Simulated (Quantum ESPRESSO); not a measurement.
## SiHg₃(SF₃)₂: field gradients at the nuclei

```yaml
crystal:
  lattice:
    - [7.40494, 0.00000, 0.00000]
    - [-3.70247, 6.41287, 0.00000]
    - [0.00000, 0.00000, 4.90985]
  atoms:
    - { symbol: Si, position: [0.00000, 0.00000, 0.50000] }
    - { symbol: Hg, position: [0.50000, 0.00000, 0.00000] }
    - { symbol: Hg, position: [0.00000, 0.50000, 0.00000] }
    - { symbol: Hg, position: [0.50000, 0.50000, 0.00000] }
    - { symbol: S, position: [0.33333, 0.66667, 0.21395] }
    - { symbol: S, position: [0.66667, 0.33333, 0.78605] }
    - { symbol: F, position: [0.11022, 0.88977, 0.29876] }
    - { symbol: F, position: [0.88978, 0.11022, 0.70124] }
    - { symbol: F, position: [0.11023, 0.22045, 0.29876] }
    - { symbol: F, position: [0.88978, 0.77955, 0.70124] }
    - { symbol: F, position: [0.77955, 0.88977, 0.29876] }
    - { symbol: F, position: [0.22045, 0.11023, 0.70124] }
```
Geometry: a computed entry of the Materials Project; it was not checked against measured cells. It is SiHg3(SF3)2 in P-3m1; whether this form has been observed was not checked. Stability against distortions was not tested. Forces on the atoms reach 0.14 eV/Å at this level.

Convention: |Vzz| is the largest principal value, η_Q = (Vxx − Vyy)/Vzz, |C_Q| = |eQVzz/h|. Cores are frozen. Against all-electron runs on small test molecules, this scheme's |Vzz| missed by −3 % on S, −6 to +4 % (−29 % in KF) on F. Hg had no test against all-electron runs. Spin–orbit coupling is left out, a limit on Hg.

Quadrupole moments taken as inputs (sizes, barn, from the tables of PySCF and pymatgen): ²⁰¹Hg 0.387, ³³S 0.0678.

What do the calculations give at each independent site (field gradients by the PAW reconstruction of the field gradient on a scalar-relativistic PBE ground state (a modified build of Quantum ESPRESSO, JTH datasets), 22.5 Ha, k-mesh 4×4×5 through Γ)?


| site | site symmetry | Vzz (a.u.) | η_Q | ∣C_Q∣ (MHz) |
|---|---|---|---|---|
| Si (atom 1) | -3m | under 0.02 | – | – |
| Hg (atoms 2, 3, 4) | 2/m | -7.462 | 0.11 | 679 (²⁰¹Hg) |
| S (atoms 5, 6) | 3m | -0.673 | 0.00 | 10.7 (³³S) |
| F (atoms 7, 8, 9, 10, 11, 12) | m | 1.317 | 0.18 | – |
